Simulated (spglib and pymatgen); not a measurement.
This cell was written in a non-standard basis with a shifted origin.

```
CELL_PARAMETERS angstrom
      9.19620    -2.07910     1.03695
      3.20315     4.76338    -1.65224
      0.78754    -2.39677     5.41434
ATOMIC_POSITIONS crystal
  Ba 0.66023 0.78689 0.22909
  Ba 0.32791 0.78587 0.89474
  Ba 0.99255 0.78790 0.56343
  Ca 0.16023 0.28689 0.72909
  O  0.66023 0.78689 0.72909
  O  0.34706 0.27731 0.89676
  O  0.97340 0.29647 0.09317
  O  0.97340 0.82822 0.09317
  O  0.66023 0.28689 0.72909
  O  0.66023 0.28689 0.22909
  O  0.34706 0.74556 0.36501
  O  0.97340 0.29647 0.56142
  O  0.34706 0.27731 0.36501
  Ta 0.49192 0.28853 0.06406
  Ta 0.82854 0.28524 0.39411
```

Task: What is the symmetry of this crystal? Give space group, standard cell and sites.

Result: Trigonal, point group -3m, Pearson symbol hP15; the primitive cell holds 15 atoms. Sites, in one of the equivalent choices of origin:

Space group P-3m1 (No. 164); a = 5.973 Å, b = 5.973 Å, c = 7.368 Å, α = 90.00°, β = 90.00°, γ = 120.00°

```json
[
 {"atom": "Ba", "site": "2d", "symmetry": "3m.", "x": "0.6667", "y": "0.3333", "z": "0.3323"},
 {"atom": "Ba", "site": "1a", "symmetry": "-3m.", "x": "0.0000", "y": "0.0000", "z": "0.0000"},
 {"atom": "Ca", "site": "1b", "symmetry": "-3m.", "x": "0.0000", "y": "0.0000", "z": "0.5000"},
 {"atom": "Ta", "site": "2d", "symmetry": "3m.", "x": "0.3333", "y": "0.6667", "z": "0.1683"},
 {"atom": "O", "site": "6i", "symmetry": ".m.", "x": "0.1772", "y": "0.3545", "z": "0.3132"},
 {"atom": "O", "site": "3e", "symmetry": ".2/m.", "x": "0.0000", "y": "0.5000", "z": "0.0000"}
]
```

Structure: Materials Project mp-1228141, relaxed with DFT. Analysis: spglib and pymatgen, 0.01 Å.
